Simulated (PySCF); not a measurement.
Gas-phase reaction: 3 C2F6 = 2 CF + 4 CF4

Energies from PySCF (xtb for GFN2), thermal terms from the rigid-rotor harmonic-oscillator model, ideal gas at 1 bar. † marks an energy on the PBE0/def2-TZVP geometry and frequencies; other levels use their own. MP2 freezes the core. 6-31G* has spherical d functions here. Open shells (unrestricted): CF (multiplicity 2); the rest are closed-shell singlets. GFN2 has no spin-polarisation term. Spin-orbit splitting is ignored; it lowers the true energy and changes the entropy of CF. B3LYP is the form with VWN-RPA correlation. MP2 isn't extrapolated to the basis-set limit.

```json
[
 {"level": "B3LYP/def2-TZVP†", "ΔH°(298 K), kJ": "737"},
 {"level": "GFN2-xTB", "ΔH°(298 K), kJ": "…"},
 {"level": "HF/6-31G*", "ΔH°(298 K), kJ": "579"},
 {"level": "HF/def2-TZVP†", "ΔH°(298 K), kJ": "…"},
 {"level": "M06-2X/def2-TZVP†", "ΔH°(298 K), kJ": "799"},
 {"level": "MP2/def2-SVP†", "ΔH°(298 K), kJ": "796"},
 {"level": "MP2/def2-TZVPP†", "ΔH°(298 K), kJ": "…"},
 {"level": "PBE0/def2-QZVP†", "ΔH°(298 K), kJ": "795"},
 {"level": "PBE0/def2-TZVP", "ΔH°(298 K), kJ": "799"},
 {"level": "r2SCAN/def2-TZVP†", "ΔH°(298 K), kJ": "…"},
 {"level": "ωB97M-V/def2-TZVP†", "ΔH°(298 K), kJ": "792"}
]
```

Q: Complete the blanks.

A: 
- GFN2-xTB, ΔH°(298 K), kJ: 948
- HF/def2-TZVP†, ΔH°(298 K), kJ: 550
- MP2/def2-TZVPP†, ΔH°(298 K), kJ: 810
- r2SCAN/def2-TZVP†, ΔH°(298 K), kJ: 806
